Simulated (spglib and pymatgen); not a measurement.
Total pair distribution g(r) of the ideal crystal, all pairs weighted alike, broadened by a Gaussian of σ = 0.08 Å:

```
r (Å) | g(r)
      2.0 |  0.00
      2.1 |  0.07
      2.2 | ######## 1.13
      2.3 | ############################## 4.13
      2.4 | ######################### 3.41
      2.5 | ##### 0.65
      2.6 | # 0.15
      2.7 | ##### 0.66
      2.8 | ##### 0.73
      2.9 | # 0.20
      3.0 | ## 0.30
      3.1 | ##### 0.67
      3.2 | ## 0.34
      3.3 | ### 0.41
      3.4 | ############## 1.86
      3.5 | ######################## 3.24
      3.6 | ################### 2.67
      3.7 | ############ 1.66
      3.8 | ##### 0.73
      3.9 | ## 0.25
      4.0 | ###### 0.80
      4.1 | ############## 1.92
      4.2 | ########## 1.43
      4.3 | ## 0.25
      4.4 | # 0.07
      4.5 | ### 0.43
      4.6 | ###### 0.77
      4.7 | ######## 1.10
      4.8 | ######## 1.03
      4.9 | ##### 0.64
      5.0 | ### 0.46
      5.1 | ### 0.40
      5.2 | ###### 0.82
      5.3 | ###### 0.87
      5.4 | ######### 1.23
      5.5 | ########### 1.53
      5.6 | ######### 1.18
      5.7 | ####### 0.91
      5.8 | ########## 1.43
      5.9 | ######### 1.27
      6.0 | ## 0.32
```

Pick the candidate that matches the pair distribution.
A) Ba(NiAs)2, C2/m (No. 12), a = 12.4444 Å, b = 4.1332 Å, c = 4.1507 Å, α = γ = 90.00°, β = 108.87°
B) BaNiF6, R-3m, hexagonal axes (No. 166), a = b = 7.3151 Å, c = 6.9754 Å, α = β = 90.00°, γ = 120.00°
C) BaNiSn3, I4mm (No. 107), a = b = 4.8380 Å, c = 11.0111 Å, α = β = γ = 90.00°
D) CeNiAs, P-6m2 (No. 187), a = b = 4.0952 Å, c = 4.0151 Å, α = β = 90.00°, γ = 120.00°

A, Ba(NiAs)2, C2/m (No. 12), a = 12.4444 Å, b = 4.1332 Å, c = 4.1507 Å, α = γ = 90.00°, β = 108.87°

Other candidates: CeNiAs, DFT-relaxed, Materials Project mp-1061766; BaNiF6, DFT-relaxed, Materials Project mp-613910; BaNiSn3, DFT-relaxed, Materials Project mp-11879.

Coordinates from mp-1070400 of the Materials Project (computed, not measured). Analysis: spglib and pymatgen, 0.01 Å.
